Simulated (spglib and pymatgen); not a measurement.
This cell was written in a non-standard basis with a shifted origin.

```yaml
crystal:
  lattice:
    - [-3.74005, -1.18585, -0.83611]
    - [1.44945, -2.94769, -2.30293]
    - [0.10816, -3.98986, 5.17500]
  atoms:
    - { symbol: Ge, position: [0.84619, 0.42514, 0.89712] }
    - { symbol: Ge, position: [0.34619, 0.92514, 0.40610] }
    - { symbol: Mg, position: [0.34619, 0.92514, 0.98767] }
    - { symbol: Mg, position: [0.84619, 0.42514, 0.31555] }
    - { symbol: Mn, position: [0.34619, 0.42514, 0.65161] }
    - { symbol: Mn, position: [0.84619, 0.92514, 0.65161] }
```

**Question.** Find the space group, the conventional cell and the occupied Wyckoff positions.

**Answer.** Tetragonal, point group 4/mmm, Pearson symbol tP6; the primitive cell holds 6 atoms. Sites, in one of the equivalent choices of origin:

Space group P4/nmm, origin choice 1 (No. 129); a = 4.0116 Å, b = 4.0116 Å, c = 6.5354 Å, α = 90.00°, β = 90.00°, γ = 90.00°

| atom | site | symmetry | x | y | z |
|---|---|---|---|---|---|
| Mg | 2c | 4mm | 0.0000 | 0.5000 | 0.1639 |
| Mn | 2b | -4m2 | 0.5000 | 0.5000 | 0.5000 |
| Ge | 2c | 4mm | 0.5000 | 0.0000 | 0.2545 |

The structure is the DFT-relaxed one (GGA, GGA+U or r2SCAN) of Materials Project entry mp-20354. By spglib and pymatgen, symprec 0.01 Å.
